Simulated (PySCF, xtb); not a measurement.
disilanyl(trifluoro)silane (F3H5Si3), SMILES F[Si](F)(F)[SiH2][SiH3].

GFN2-xTB in xtb 6.7.1 at its own geometry gives an orbital gap of 4.17 eV and a dipole moment of 3.69 D.

Coordinates come from a PBE0-D3(BJ)/def2-SVP optimisation. The values are those of a single conformer.

Q: What does HF/def2-TZVP in PySCF give? (An estimate is asked for; the answer gives what the named calculation found.)

A: gap 13.91 eV (levels -11.41 and 2.50 eV), dipole 2.76 D.
